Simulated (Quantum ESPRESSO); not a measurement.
```
CELL_PARAMETERS angstrom
      5.80265     0.00000     0.00000
      0.00000     5.42774     0.00000
      0.00000     0.00000     5.80265
ATOMIC_POSITIONS crystal
  Cs 0.00000 0.00000 0.00000
  Ca 0.50000 0.50000 0.50000
  Cl 0.50000 0.00000 0.50000
  Br 0.00000 0.50000 0.50000
  Br 0.50000 0.50000 0.00000
```
The cell was made here from a computed Materials Project entry: one of 3 Br replaced by Cl, cell and atoms relaxed (PBE without dispersion, pw.x of a modified build of Quantum ESPRESSO, symmetry kept). The parent is CsCaBr3 in Pm-3m; whether this form has been observed was not checked. The swapped cell is a model, not a known phase. Stability against distortions was not tested.

A lattice sum over point charges, one formal value an element (Cs +1, Ca +2, Br -1, Cl -1), with no Sternheimer factor, costs far less than a self-consistent run. Taken along the main axis of each site's self-consistent tensor, it gives:

```json
[
 {"site": "Cs (atom 1)", "V along that axis, point charges (a.u.)": "0.000"},
 {"site": "Ca (atom 2)", "V along that axis, point charges (a.u.)": "-0.005"},
 {"site": "Cl (atom 3)", "V along that axis, point charges (a.u.)": "0.044"},
 {"site": "Br (atoms 4, 5)", "V along that axis, point charges (a.u.)": "0.031"}
]
```

Problem. How do the values of a PBE PAW density (pw.x of Quantum ESPRESSO, JTH datasets) with the all-electron reconstruction of Petrilli and co-workers compare?

Solution. 
```json
[
 {"site": "Cs", "Vzz, PAW (a.u.)": "-0.022", "PAW over point charges": "–"},
 {"site": "Ca", "Vzz, PAW (a.u.)": "-0.141", "PAW over point charges": "26"},
 {"site": "Cl", "Vzz, PAW (a.u.)": "0.480", "PAW over point charges": "11"},
 {"site": "Br", "Vzz, PAW (a.u.)": "0.991", "PAW over point charges": "32"}
]
```
  Cores are frozen. Against all-electron runs on small test molecules, this scheme's |Vzz| missed by −3 to −9 % on Cl, −5 % on Br. Cs, Ca had no test against all-electron runs. Spin–orbit coupling is left out, a limit on Cs.
